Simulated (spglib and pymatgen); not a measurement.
# Cs2SnTe4 in Pnma

Space group Pnma (No. 62); a = 12.9200 Å, b = 12.1317 Å, c = 7.8098 Å, α = 90.00°, β = 90.00°, γ = 90.00°

```csv
atom,site,symmetry,x,y,z
Cs,8d,1,0.1463,0.0553,0.8949
Sn,4c,.m.,0.4344,0.2500,0.0023
Te,4c,.m.,0.1248,0.7500,0.1591
Te,4c,.m.,0.2754,0.2500,0.2519
Te,8d,1,0.0703,0.0707,0.4088
```

Do the factor-group analysis of the Γ-point phonons.

Point group mmm, 28 atoms in the primitive cell, 84 modes. Γ = 12Ag + 9B1g + 12B2g + 9B3g + 9Au + 12B1u + 9B2u + 12B3u. Acoustic: B1u + B2u + B3u. IR active: 11B1u + 8B2u + 11B3u. Raman active: 12Ag + 9B1g + 12B2g + 9B3g. Silent: 9Au. (Labels as in phonopy's character tables, standard setting.)

The structure is the DFT-relaxed one (GGA, GGA+U or r2SCAN) of Materials Project entry mp-28877. By spglib and pymatgen, symprec 0.01 Å.
